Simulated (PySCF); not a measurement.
Gas-phase reaction: 2 BHCl2 + N ⇌ BCl2NH2 + Cl2 + B

Energies from PySCF, thermal terms from the rigid-rotor harmonic-oscillator model, ideal gas at 1 bar. † marks an energy on the PBE0/def2-TZVP geometry and frequencies; other levels use their own. 6-31G* has spherical d functions here. Open shells (unrestricted): N (multiplicity 4), B (multiplicity 2, electronic degeneracy 6); the rest are closed-shell singlets. Spin-orbit splitting is ignored; it lowers the true energy and changes the entropy of B. B3LYP is the form with VWN-RPA correlation. BCl2NH2: computed as isolated molecules; such fragments, hydroxides, amides, oligomers or adducts are transient or little studied in the gas. The harmonic model lacks anharmonicity and excited electronic states, which grow with temperature; levels with a mode under 35 cm⁻¹ are left out. Internal rotation in BCl2NH2 is treated as a harmonic vibration of one conformer, which makes the entropy rough.

ΔH° and ΔS° at 298 K: B3LYP/6-31G* 240 kJ, -18 J/K; B3LYP/def2-TZVP† 190 kJ, -19 J/K; BLYP/def2-TZVP† 167 kJ, -19 J/K.

### Question
With the heat capacities included, give log10 K (1 bar) at 800, 1000, 1400, 2000, 2500 K from B3LYP/6-31G*, B3LYP/def2-TZVP†, BLYP/def2-TZVP†.

### Answer
```
T (K)  B3LYP/6-31G*  B3LYP/def2-TZVP†  BLYP/def2-TZVP†
-----  ------------  ----------------  ---------------
800           -16.5             -13.3            -11.8
1000          -13.3             -10.8             -9.6
1400           -9.7              -8.0             -7.1
2000           -7.0              -5.8             -5.2
2500           -5.8              -4.8             -4.3
```
